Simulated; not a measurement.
Consider interstitial Al in monoclinic ZrO2, charge state +3. Calculation: PBE, PAW (plane waves to 420 eV).

Settings of the input:

Input for a build of the program from before 0.2:
```yaml
basis:
  ecutwfc: 420
  ecutrho_ratio: 4
  xc_grid: 2
kpoints:
  mp_grid: { grid: [1, 1, 1] }
hamiltonian:
  xc: pbe
  dispersion: none
  pseudopotentials: { kind: paw }
total_charge: 3
scf:
  occupations: { method: fermi_dirac, width: 0.01 }
  n_bands: 411
  lower_state_search: "off"
neb:
  images: 5
  f_tol: 0.05
  max_iterations: 50
  parallel_images: "off"
  order_check: false
```

End of the output, shortened:

```
SCF 241 converged in 7 iterations: F = -170943.278076 eV  dr2 = 1.23e-8
SCF 242 converged in 7 iterations: F = -170943.171652 eV  dr2 = 7.78e-8
NEB iter  48: max|band force component| = 2.307e-1 eV/Å  barrier→ = 2.2074 eV  barrier← = 2.2074 eV  CI = image 2  Δτ_max = 0.0242 Å  (26 SCF iters)
SCF 243 converged in 3 iterations: F = -170943.316206 eV  dr2 = 9.57e-9
SCF 244 converged in 3 iterations: F = -170941.788979 eV  dr2 = 1.44e-8
SCF 245 converged in 6 iterations: F = -170942.180200 eV  dr2 = 3.68e-8
SCF 246 converged in 7 iterations: F = -170943.265933 eV  dr2 = 4.23e-8
SCF 247 converged in 8 iterations: F = -170943.234414 eV  dr2 = 4.27e-8
NEB iter  49: max|band force component| = 1.631e-1 eV/Å  barrier→ = 2.2074 eV  barrier← = 2.2074 eV  CI = image 2  Δτ_max = 0.0483 Å  (27 SCF iters)
SCF 248 converged in 3 iterations: F = -170943.316203 eV  dr2 = 1.01e-8
SCF 249 converged in 3 iterations: F = -170941.788979 eV  dr2 = 1.46e-8
SCF 250 converged in 7 iterations: F = -170942.183356 eV  dr2 = 1.00e-8
SCF 251 converged in 7 iterations: F = -170943.241609 eV  dr2 = 5.73e-8
SCF 252 converged in 8 iterations: F = -170943.305044 eV  dr2 = 9.68e-8
NEB iter  50: max|band force component| = 8.159e-2 eV/Å  barrier→ = 2.2074 eV  barrier← = 2.2074 eV  CI = image 2  Δτ_max = 0.0901 Å  (28 SCF iters)
Free energy (F): -170943.305044 eV
Harris-Foulkes:  -170943.305044 eV  (|F-HF|=5.98e-8)
Internal energy: -170943.305044 eV  (E = F + TS)
E sigma→0 (E₀):  -170943.305044 eV
Fermi energy:    12.127196 eV
  max |Σ_I F_I| component: 8.27e-5 eV/Å
  band table: 411 bands, the self-consistency loop's own, not solved further and not probed for missing levels
```

The run ended here. Did the program accept it as a result?

No. It said: NEB band did not converge after 50 iterations: max|band force component| = 8.16e-2 eV/Å (threshold 5.0e-2); raise `neb.max_iterations` in a new run, which can start from the last band evaluated (`neb.initial_path`, with `crystal.atoms` and `neb.final_atoms` set to its first and last images), add images, or start from endpoints closer to local minima.
